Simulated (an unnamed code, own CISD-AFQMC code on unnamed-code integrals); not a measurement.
C2H4NSi, SMILES `C#C[N+][SiH3]` (excited singlet) (charge 1, multiplicity 1). This singlet is an excited state, 0.95 eV above the relaxed triplet at the level B3LYP/cc-pVTZ // B3LYP-D3(BJ)/def2-TZVP (unnamed code).

Cartesian coordinates (Å):
SMILES: C#C[N+][SiH3]
```xyz
8

C      2.1624     1.2957     0.7782
C      1.0347     0.7396     0.2911
N      0.1171     0.0717    -0.0074
Si    -1.2830    -0.9630    -0.5157
H      2.4779     2.3115     0.5469
H     -0.6596    -1.5717    -1.7067
H     -1.4869    -1.8737     0.6166
H     -2.3627    -0.0101    -0.7952
```
Charge +1, spin multiplicity 1.

Frozen-core energies in cc-pVDZ from the unnamed code at a geometry from B3LYP-D3(BJ)/def2-TZVP; the HF reference has <S^2> = 0.00 (restricted, and unstable towards unrestricted orbitals) and the T1 diagnostic is 0.021.

```csv
level,energy (Ha),difference from CCSDT(Q) (mHa)
HF,-421.05779,543.29
MP2,-421.52971,71.37
CCSD,-421.57494,26.14
CCSD(T),-421.59640,4.68
CCSDT,-421.59852,2.55
"phaseless AFQMC, CISD trial (own CISD-AFQMC code on the unnamed code integrals; ±0.40 mHa)",-421.60071,0.37
CCSDT(Q),-421.60108,0.00
```
